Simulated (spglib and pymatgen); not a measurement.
# Cs2KPrF6 in Fm-3m

Space group Fm-3m (No. 225); a = b = c = 9.8213 Å, α = β = γ = 90.00°

| atom | site | symmetry | x | y | z |
|---|---|---|---|---|---|
| K | 4b | m-3m | 0.5000 | 0.5000 | 0.5000 |
| Cs | 8c | -43m | 0.2500 | 0.2500 | 0.2500 |
| Pr | 4a | m-3m | 0.0000 | 0.0000 | 0.0000 |
| F | 24e | 4m.m | 0.0000 | 0.0000 | 0.2348 |

What layers does a cut along (110) meet, and what is the surface unit cell?

Surface mesh 6.945 Å × 9.821 Å, angle 90.0°, area 68.21 Å². The stacking repeats (up to a lateral shift) every 3.472 Å. Layers (atoms within 0.1 Å grouped), per mesh:

| layer | height (Å) | atoms | formal charge | gap to next (Å) |
|---|---|---|---|---|
| 1 | 0.00 | F2 | -2 | 0.21 |
| 2 | 0.21 | F2 | -2 | 1.63 |
| 3 | 1.84 | Cs2 F2 K Pr | +4 | 1.63 |

With formal charges Cs +1, K +1, Pr +3, F -1: the layers are charged, but a repeat unit that starts at layer 2 has no dipole, Tasker type II (non-polar for that cut).

Coordinates from mp-1111021 of the Materials Project (computed, not measured). Worked out with spglib and pymatgen to 0.01 Å.
